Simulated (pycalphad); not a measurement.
An equivalent pycalphad script:

```python
from pycalphad import Database, equilibrium, calculate, variables as v
import numpy as np
db = Database('COST507.tdb')
comps = ['AL', 'CU', 'LI', 'VA']
phases = ['AL2LI3', 'AL4LI9', 'ALCULI_R', 'ALCULI_T1', 'ALCULI_T2', 'ALCULI_TB', 'ALCU_DELTA', 'ALCU_EPSILON', 'ALCU_ETA', 'ALCU_PRIME', 'ALCU_THETA', 'ALCU_ZETA', 'ALLI', 'BCC_A2', 'FCC_A1', 'GAMMA_D83', 'GAMMA_H', 'LIQUID']
eq = equilibrium(db, comps, phases, {v.X('CU'): 0.0027, v.X('LI'): 0.0955, v.T: np.arange(1100, 399, -20), v.P: 101325, v.N: 1}, output=['HM', 'SM'])
```

Computed with pycalphad from the COST 507 light-alloy database (1999), at 1 atm. The database dates from 1999; later assessments differ in places, in temperatures and in the compounds included. Amounts are mole fractions of atoms. Diffusion is slow at the low end, where real alloys seldom reach equilibrium.

Results at three of the temperatures:

```
T = 780.00 K, P = 101325 Pa, N = 1 mol of atoms
G = -32887 J/mol, H = 11055 J/mol, S = 56.34 J/(mol K)  (SER reference)
chemical potentials (J/mol): Al -29820, Cu -84812, Li -60384
phase             fraction      x(Al)      x(Cu)      x(Li)
FCC_A1              1.0000     0.9018     0.0027     0.0955
```

```
T = 720.00 K, P = 101325 Pa, N = 1 mol of atoms
G = -29586 J/mol, H = 9071 J/mol, S = 53.69 J/(mol K)  (SER reference)
chemical potentials (J/mol): Al -26547, Cu -84914, Li -56714
phase             fraction      x(Al)      x(Cu)      x(Li)
FCC_A1              0.9835     0.9074   0.000896     0.0917
ALCULI_T2           0.0165     0.5700     0.1100     0.3200
```

```
T = 440.00 K, P = 101325 Pa, N = 1 mol of atoms
G = -16733 J/mol, H = -243 J/mol, S = 37.48 J/(mol K)  (SER reference)
chemical potentials (J/mol): Al -13248, Cu -74674, Li -48004
phase             fraction      x(Al)      x(Cu)      x(Li)
FCC_A1              0.8182     0.9838   3.93e-06     0.0162
ALLI                0.1573     0.5272       none     0.4728
ALCULI_T2           0.0245     0.5700     0.1100     0.3200
```

Changes of the phase set, refined by bisection:

```csv
T (°C),phases above,phases below
651.7,liquid,fcc + liquid
603.1,fcc + liquid,fcc
499.7,fcc,ALCULI_T2 + fcc
439.1,ALCULI_T2 + fcc,ALCULI_T2 + ALLI + fcc
```

Database names, with the compositions (at.%) that they take in these runs: ALCULI_T2: Al 57 Li 32 Cu 11; ALLI: Al 53 Li 46. FCC_A1 is fcc. An entry "none" or "no" means that the model of the phase leaves that element out.
